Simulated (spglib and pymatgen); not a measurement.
SrBeF₄: monoclinic, a = 5.3487 Å, b = 8.1820 Å, c = 8.5632 Å, α = 90.00°, β = 127.64°, γ = 90.00°.

Question: Give the spacings of the planes (2 -2 1) and (3 2 -2) and the angle between them.

Answer: d(2 -2 1) = 1.602 Å, d(3 2 -2) = 1.595 Å, angle between normals 57.6°; both lie in the zone [2 7 10].

Question: Give the spacings of the planes (213) and (100) and the angle between them.

Answer: d(213) = 1.205 Å, d(100) = 4.236 Å, angle between normals 26.6°; both lie in the zone [0 3 -1].

Question: Compute d for (0 1 -1) and (221) and their interplanar angle.

Answer: d(0 1 -1) = 5.221 Å, d(221) = 1.602 Å, angle between normals 106.7°; both lie in the zone [3 -2 -2].

Structure: Materials Project mp-9726, relaxed with DFT. Analysis: spglib and pymatgen, 0.01 Å.
